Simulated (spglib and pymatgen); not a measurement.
```cif
data_Cl16Cs4Ga4
_chemical_formula_sum 'Cs4 Ga4 Cl16'
_space_group_name_H-M_alt 'Pnma'
_space_group_IT_number 62
_space_group_name_Hall '-P 2ac 2n'
_cell_length_a 11.80760
_cell_length_b 7.10849
_cell_length_c 9.46837
_cell_angle_alpha 90.000
_cell_angle_beta 90.000
_cell_angle_gamma 90.000
loop_
_atom_site_label
_atom_site_type_symbol
_atom_site_symmetry_multiplicity
_atom_site_Wyckoff_symbol
_atom_site_fract_x
_atom_site_fract_y
_atom_site_fract_z
_atom_site_occupancy
Cs1 Cs 4 c 0.18068 0.25000 0.16516 1
Ga1 Ga 4 c 0.07241 0.25000 0.69379 1
Cl1 Cl 4 c 0.21638 0.25000 0.54946 1
Cl2 Cl 4 c 0.08993 0.75000 0.41460 1
Cl3 Cl 8 d 0.08520 0.00205 0.83038 1
```

How many optical modes are there at Γ, of which symmetry, and which show in IR and Raman spectra?

Point group mmm, 24 atoms in the primitive cell, 72 modes. Γ = 11Ag + 7B1g + 11B2g + 7B3g + 7Au + 11B1u + 7B2u + 11B3u. Acoustic: B1u + B2u + B3u. IR active: 10B1u + 6B2u + 10B3u. Raman active: 11Ag + 7B1g + 11B2g + 7B3g. Silent: 7Au. (Labels as in phonopy's character tables, standard setting.)

Coordinates from mp-608516 of the Materials Project (computed, not measured). By spglib and pymatgen, symprec 0.01 Å.
